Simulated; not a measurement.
C3H9O, charge +1, quintet, geometry from GFN2-xTB of the parent state (a higher spin typed on purpose: for a closed-shell molecule this is an excited state); MP2/STO-3G.

Input for the program:
Input for the program:
```yaml
crystal:
  periodic: [false, false, false]
  atoms:
    - {symbol: O, position_ang: [0.08715392, 1.33685572, -0.19631696]}
    - {symbol: C, position_ang: [-0.00283550, -0.06602501, 0.39656215]}
    - {symbol: H, position_ang: [0.92922117, 1.77037076, 0.05471356]}
    - {symbol: H, position_ang: [0.00850047, 0.04352489, 1.48508442]}
    - {symbol: C, position_ang: [-1.31246006, -0.63431421, -0.08968521]}
    - {symbol: C, position_ang: [1.21739225, -0.80065399, -0.09929074]}
    - {symbol: H, position_ang: [-1.33230123, -0.68098198, -1.17526157]}
    - {symbol: H, position_ang: [1.22274367, -0.84897819, -1.18496275]}
    - {symbol: H, position_ang: [-2.16080137, -0.05243261, 0.26311362]}
    - {symbol: H, position_ang: [2.13726122, -0.33503360, 0.24679442]}
    - {symbol: H, position_ang: [-1.42698001, -1.64464911, 0.29232962]}
    - {symbol: H, position_ang: [1.20152459, -1.81747536, 0.28234952]}
    - {symbol: H, position_ang: [-0.68898007, 1.87676876, 0.06085766]}
basis:
  gaussian:
    orbitals: STO-3G
total_charge: 1
magnetization: {spin_polarized: true, initial_magnetization: 4}
correlation: {method: mp2}
```

The log (banner, timings and long lists left out):

```
Functional definition: HF
411 factors; integrals over basis functions are off by at most 4.8e-5 eV
mean field evaluation 1: about -5168.6717 eV, gradient 2.0e1 eV
mean field evaluation 2: about -5169.1459 eV, gradient 2.0e1 eV
mean field evaluation 4: about -5175.8594 eV, gradient 6.6e0 eV
mean field evaluation 8: about -5177.0069 eV, gradient 2.1e-1 eV
mean field evaluation 16: about -5175.9203 eV, gradient 7.3e0 eV
mean field evaluation 32: about -5177.0107 eV, gradient 3.5e-2 eV
mean field evaluation 64: about -5177.0108 eV, gradient 1.2e-2 eV
mean field evaluation 96: about -5177.0067 eV, gradient 2.2e-3 eV
mean field -5177.00668879 eV, -190.2514867118 hartree, gradient 1.4e-6 eV, S^2 6.013761; 10 other end points of the search recorded, 0 dependent functions left out
4 core orbitals not correlated
reference -5177.00668879 eV, -190.2514867118 hartree; 15, 11 occupied and 10, 14 virtual orbitals, 411 factors
second order -4.57944369 eV of doubles, -0.00000000 eV of singles
Total energy: -5181.58613248 eV, -190.4197781634 hartree
```
